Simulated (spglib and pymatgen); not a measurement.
Space group P2₁/c (No. 14); a = 5.4284 Å, b = 5.6199 Å, c = 9.3962 Å, α = 90.00°, β = 125.13°, γ = 90.00°

```json
[
 {"atom": "Nd", "site": "4e", "symmetry": "1", "x": "0.2640", "y": "0.0554", "z": "0.2504"},
 {"atom": "Co", "site": "2c", "symmetry": "-1", "x": "0.0000", "y": "0.0000", "z": "0.5000"},
 {"atom": "Ni", "site": "2b", "symmetry": "-1", "x": "0.5000", "y": "0.5000", "z": "0.5000"},
 {"atom": "O", "site": "4e", "symmetry": "1", "x": "0.2540", "y": "0.7921", "z": "0.0458"},
 {"atom": "O", "site": "4e", "symmetry": "1", "x": "0.3240", "y": "0.3000", "z": "0.0425"},
 {"atom": "O", "site": "4e", "symmetry": "1", "x": "0.1611", "y": "0.4796", "z": "0.2433"}
]
```

### Question
Do the factor-group analysis of the Γ-point phonons.

### Answer
Point group 2/m, 20 atoms in the primitive cell, 60 modes. Γ = 12Ag + 12Bg + 18Au + 18Bu. Acoustic: Au + 2Bu. IR active: 17Au + 16Bu. Raman active: 12Ag + 12Bg. Silent: none. (Labels as in phonopy's character tables, standard setting.)

Coordinates from mp-1220568 of the Materials Project (computed, not measured). Worked out with spglib and pymatgen to 0.01 Å.
